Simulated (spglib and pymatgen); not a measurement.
```cif
data_Cd16Dy64Pt16
_chemical_formula_sum 'Dy64 Cd16 Pt16'
_space_group_name_H-M_alt 'F-43m'
_space_group_IT_number 216
_space_group_name_Hall 'F -4 2 3'
_cell_length_a 13.62486
_cell_length_b 13.62486
_cell_length_c 13.62486
_cell_angle_alpha 90.000
_cell_angle_beta 90.000
_cell_angle_gamma 90.000
loop_
_atom_site_label
_atom_site_type_symbol
_atom_site_symmetry_multiplicity
_atom_site_Wyckoff_symbol
_atom_site_fract_x
_atom_site_fract_y
_atom_site_fract_z
_atom_site_occupancy
Dy1 Dy 16 e 0.85221 0.85221 0.85221 1
Dy2 Dy 24 f 0.00000 0.00000 0.30995 1
Dy3 Dy 24 g 0.06425 0.25000 0.25000 1
Cd1 Cd 16 e 0.08152 0.08152 0.08152 1
Pt1 Pt 16 e 0.64318 0.64318 0.64318 1
```

Question: Which lines does a powder of this crystal give with Mo Kα radiation (λ = 0.71073 Å)?

Answer: Simulated powder pattern, Mo Kα, λ = 0.71073 Å (kinematic, ideal powder, no thermal factors, no anomalous dispersion; the 30 strongest lines at most, above 1 %, up to 2θ = 45°):

| 2θ (°) | d (Å) | I/Imax (%) | hkl |
|---|---|---|---|
| 5.18 | 7.866 | 8.8 | (111) |
| 9.93 | 4.108 | 4.0 | (311) |
| 10.37 | 3.933 | 4.7 | (222) |
| 13.06 | 3.126 | 15 | (331) |
| 14.68 | 2.781 | 38 | (422) |
| 15.58 | 2.622 | 100 | (511)+(333) |
| 16.97 | 2.409 | 37 | (440) |
| 17.75 | 2.303 | 9.4 | (531) |
| 20.82 | 1.967 | 4.6 | (444) |
| 21.47 | 1.908 | 7.5 | (551)+(711) |
| 21.68 | 1.889 | 4.9 | (640) |
| 23.11 | 1.774 | 12 | (731)+(553) |
| 24.65 | 1.665 | 5.4 | (733) |
| 24.84 | 1.652 | 4.5 | (644)+(820) |
| 25.57 | 1.606 | 44 | (660)+(822) |
| 26.11 | 1.573 | 16 | (555)+(751) |
| 27.49 | 1.496 | 4.7 | (911)+(753) |
| 30.08 | 1.369 | 15 | (933)+(755) |
| 30.24 | 1.362 | 3.6 | (860)+(10 0 0) |
| 30.85 | 1.336 | 8.3 | (10 2 0)+(862) |
| 31.30 | 1.317 | 15 | (951)+(773) |
| 32.63 | 1.265 | 7.0 | (10 4 0)+(864) |
| 34.74 | 1.190 | 4.4 | (955)+(11 3 1) |
| 35.82 | 1.156 | 3.6 | (973)+(11 3 3) |
| 36.48 | 1.135 | 8.7 | (884)+(12 0 0) |
| 36.87 | 1.124 | 14 | (11 5 1)+(777) |
| 37.51 | 1.105 | 16 | (10 6 4)+(12 2 2) |
| 40.85 | 1.018 | 3.6 | (13 3 1)+(977) |
| 41.79 | 0.996 | 5.1 | (995)+(13 3 3) |
| 43.29 | 0.963 | 6.1 | (10 10 0)+(14 2 0) |

The structure is the DFT-relaxed one (GGA, GGA+U or r2SCAN) of Materials Project entry mp-1212919. (spglib and pymatgen; tolerance 0.01 Å.)
